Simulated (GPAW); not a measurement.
```xyz
6
Lattice="3.9029 0.0000 0.0000 -1.9515 3.3800 0.0000 0.0000 0.0000 6.8535" Properties=species:S:1:pos:R:3 pbc="T T T"
Ca     1.9801     1.1440     1.2659
Ca     0.0172     2.2673     5.5847
H      1.9177     1.1015     5.8329
H     -0.0211     2.2517     1.0281
H      0.0008    -0.0032    -0.0156
Br     0.0083    -0.0013     3.4379
```

Level of theory: LDA (Perdew-Wang 92), GPAW PAW datasets LDA (gpaw-data 1.0.1) (plane waves; GPAW 25.7.0).

The set-up and first iterations of a GPAW log for Ca2H3Br (P1, 6 atoms in the cell):

```
Input parameters:
  convergence: {bands: -4,
                density: 1e-05,
                energy: 1e-05}
  kpts: {gamma: True,
         size: (6, 6, 3)}
  maxiter: 100
  mode: {ecut: 800.0,
         name: pw}
  nbands: -6
  occupations: {fixmagmom: False,
                name: fermi-dirac,
                width: 0.01}
  symmetry: {symmorphic: False,
             tolerance: 0.0005}

species:
  Ca:
    name: Calcium
    Z: 20.0
    valence: 10
    core: 10
    charge: 0.0
    file: Ca.LDA.gz

    # Using partial waves for Ca as LCAO basis

  H:
    name: Hydrogen
    Z: 1.0
    valence: 1
    core: 0
    charge: 0.0
    file: H.LDA.gz

    # Using partial waves for H as LCAO basis

  Br:
    name: Bromine
    Z: 35.0
    valence: 7
    core: 28
    charge: 0.0
    file: Br.LDA.gz

    # Using partial waves for Br as LCAO basis

Reference energy: -107781.756972  # eV

Spin-paired calculation

Convergence criteria:
   [... lines left out ...]
  Method: separate
  Backend: pulay
  Linear mixing parameter: 0.05
  old densities: 5
  Damping of long wavelength oscillations: 50

Hamiltonian:
  XC and Coulomb potentials evaluated on a 54*54*90 grid
  External potential:
    NoExternalPotential

Number of atoms: 6
Number of atomic orbitals: 17
Number of bands in calculation: 21
Number of valence electrons: 30
Bands to converge: 17

Density initialized from atomic densities
  17 bands from LCAO basis set
  4 bands from random numbers

Atomic positions and initial magnetic moments

Positions:
   0 Ca     1.980096    1.144007    1.265888    ( 0.0000,  0.0000,  0.0000)
   1 Ca     0.017181    2.267334    5.584722    ( 0.0000,  0.0000,  0.0000)
   2 H      1.917721    1.101530    5.832889    ( 0.0000,  0.0000,  0.0000)
   3 H     -0.021111    2.251671    1.028050    ( 0.0000,  0.0000,  0.0000)
   4 H      0.000755   -0.003174   -0.015626    ( 0.0000,  0.0000,  0.0000)
   5 Br     0.008294   -0.001278    3.437902    ( 0.0000,  0.0000,  0.0000)

Unit cell:
           periodic     x           y           z      points  spacing
  1. axis:    yes    3.902940    0.000000    0.000000    27     0.1252
  2. axis:    yes   -1.951470    3.380045    0.000000    27     0.1252
  3. axis:    yes    0.000000    0.000000    6.853530    45     0.1523

  Lengths:   3.902940   3.902940   6.853530
  Angles:   90.000000  90.000000 120.000001

Effective grid spacing dv^(1/3) = 0.1402
     iter     time        total  log10-change:
                         energy   eigst   dens
iter:   1 --:--:--   -24.683441   +0.97
iter:   2 --:--:--   -24.612162   +0.11  -1.10
iter:   3 --:--:--   -23.448120   +0.00  -1.14
iter:   4 --:--:--   -23.418412   -0.61  -1.44
iter:   5 --:--:--   -23.380718   -0.93  -1.58
```

Task: Will this run converge, and how will it end?

Result: The run converged in 42 iterations. Its thresholds were met; that alone does not show that basis and mesh suffice. It ends on: free energy E − TS (from the program's reference atoms) -23.3438 eV; top of the valence band (on the code's own zero) 5.15 eV; gap on the k-point mesh 1.50 eV; pressure -3.53 GPa; largest force (vector length) 0.189 eV/Å. The log goes on:

```
   [... 2 lines left out ...]
iter:   8 --:--:--   -23.345102   -1.73  -2.20
iter:   9 --:--:--   -23.344420   -1.93  -2.97
iter:  10 --:--:--   -23.344022   -1.97  -3.08
   [... lines left out ...]
iter:  21 --:--:--   -23.343782c  -3.15  -4.52
iter:  22 --:--:--   -23.343782c  -3.08  -4.61
iter:  23 --:--:--   -23.343782c  -3.57  -4.63
iter:  24 --:--:--   -23.343782c  -3.69  -4.99
iter:  25 --:--:--   -23.343782c  -3.84  -5.09c
iter:  26 --:--:--   -23.343782c  -4.01  -5.17c
iter:  27 --:--:--   -23.343782c  -4.13  -5.28c
iter:  28 --:--:--   -23.343782c  -4.36  -5.45c
iter:  29 --:--:--   -23.343782c  -4.63  -5.61c
   [... 8 lines left out ...]
iter:  38 --:--:--   -23.343782c  -6.60  -6.47c
iter:  39 --:--:--   -23.343782c  -6.83  -6.89c
iter:  40 --:--:--   -23.343782c  -6.83  -7.05c
iter:  41 --:--:--   -23.343782c  -7.34  -7.26c
iter:  42 --:--:--   -23.343782c  -7.42c -7.63c
Converged after 42 iterations.

Dipole moment: (-0.103723, 0.133212, 0.268325) |e|*Ang

Energy contributions relative to reference atoms: (reference = -107781.756972)

Kinetic:        +15.494492
Potential:      -12.156430
External:        +0.000000
XC:             -25.443848
Entropy (-ST):   -0.000000
Local:           -1.237996
SIC:             +0.000000
--------------------------
Free energy:    -23.343782
Extrapolated:   -23.343782

Showing only first 2 kpts
 Kpt  Band  Eigenvalues  Occupancy
  0    13      2.16425    2.00000
  0    14      4.96739    2.00000
  0    15      7.23168    0.00000
  0    16      7.23311    0.00000

  1    13      1.57087    2.00000
  1    14      5.15188    2.00000
  1    15      6.96124    0.00000
  1    16      7.08932    0.00000

Fermi level: 5.43567

Gap: 1.501 eV
Transition (v -> c):
  (s=0, k=1, n=14, [0.00, 0.00, 0.33]) -> (s=0, k=10, n=15, [0.17, -0.33, -0.33])
Direct/indirect transitions are different
   [... lines left out ...]
Direct gap: 1.809 eV
   [... lines left out ...]
Energy (eV): -23.343782

Forces in eV/Ang:
  0 Ca   -0.13382   -0.06210    0.04800
  1 Ca   -0.09327   -0.08097   -0.03300
  2 H     0.14295    0.11101    0.05339
  3 H     0.13929    0.04632   -0.06174
  4 H    -0.05412   -0.02403    0.03202
  5 Br   -0.00101    0.00978   -0.03867

Stress tensor:
     0.021387    -0.000595     0.000301
    -0.000595     0.021664     0.000209
     0.000301     0.000209     0.023011
Stress (GPa, Voigt): [ 3.4266  3.4709  3.6867  0.0335  0.0482 -0.0953]
```

For comparison: a first run (DFT PBEsol, plane waves, GPAW PAW datasets PBEsol (made by gpaw-setup)) was changed to give this one (xc: PBEsol → LDA; potentials: GPAW PAW datasets LDA (gpaw-data 1.0.1)), and from it to this one the pressure goes from -1.47 to -3.53 GPa, the largest force hardly changes (0.188 to 0.189 eV/Å) and the gap on the mesh goes from 1.636 to 1.501 eV.

The starting cell comes from a database of computed structures (which also holds hypothetical and non-ambient phases and stackings), without a prior relaxation at this level. Its atoms were displaced at random from the sites of space group no. 164. With a pressure of about -4 GPa the cell is away from its equilibrium volume at this level.

The run was DFT LDA (Perdew-Wang 92), plane waves, GPAW PAW datasets LDA (gpaw-data 1.0.1). Main settings of its input:

mode: pw
ecut: 800 eV
xc: LDA
kpts: 6 6 3
mesh shift (steps): 0 0 0
occupations.name: fermi-dirac
occupations.width: 0.01 eV
nbands: -6
convergence.density: 1e-05 e/electron
convergence.energy: 1e-05 eV/electron
convergence.bands: -4
symmetry.symmorphic: false
